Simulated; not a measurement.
The gradient vanishes at this geometry of [Ge2H5]+ (point group Cs).

```xyz
7

Ge     1.2982    -0.1307     0.0230
Ge    -1.1597     0.0975     0.0067
H      2.2829     1.0050     0.3965
H      2.0628    -1.4060    -0.4101
H     -1.3322     0.5955    -1.4449
H     -1.6871    -1.3219     0.2507
H     -1.4641     1.1556     1.0745
```
Charge +1, spin multiplicity 1.

### Question
Minimum or saddle, according to PBE/def2-TZVP, restricted as run?

### Answer
Minimum. Harmonic wavenumbers (cm⁻¹): 50, 221, 317, 320, 519, 589 (the lowest ones).
